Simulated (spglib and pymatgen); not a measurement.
Simulated powder pattern, Cu Kα, λ = 1.54184 Å (kinematic, ideal powder, no thermal factors, no anomalous dispersion; the 14 strongest lines at most, above 1 %, up to 2θ = 90°):

```csv
2θ (°),I/Imax (%)
19.26,100
32.67,28
32.92,9.2
37.25,31
37.61,8.5
38.78,62
50.16,13
50.91,14
52.74,19
58.14,9.1
58.63,17
61.09,9.7
61.84,7.6
69.09,9.1
```

Q: Which structure gives this pattern?
A. NiH2O2, C2 (No. 5), a = 5.4763 Å, b = 3.1648 Å, c = 4.7322 Å, α = γ = 90.00°, β = 96.52°
B. NiH2O2, C2/m (No. 12), a = 5.4530 Å, b = 3.1734 Å, c = 4.6188 Å, α = γ = 90.00°, β = 93.79°
C. NiH2O2, C2 (No. 5), a = 5.4829 Å, b = 3.1514 Å, c = 7.6343 Å, α = γ = 90.00°, β = 93.76°
D. NiH2O2, C2 (No. 5), a = 5.4602 Å, b = 3.1534 Å, c = 4.6630 Å, α = γ = 90.00°, β = 90.58°

A: B, NiH2O2, C2/m (No. 12), a = 5.4530 Å, b = 3.1734 Å, c = 4.6188 Å, α = γ = 90.00°, β = 93.79°

Other candidates: NiH2O2, DFT-relaxed, Materials Project mp-1275121; NiH2O2, DFT-relaxed, Materials Project mp-625074; NiH2O2, DFT-relaxed, Materials Project mp-626843.

The structure is the DFT-relaxed one (GGA, GGA+U or r2SCAN) of Materials Project entry mp-1180084. (spglib and pymatgen; tolerance 0.01 Å.)
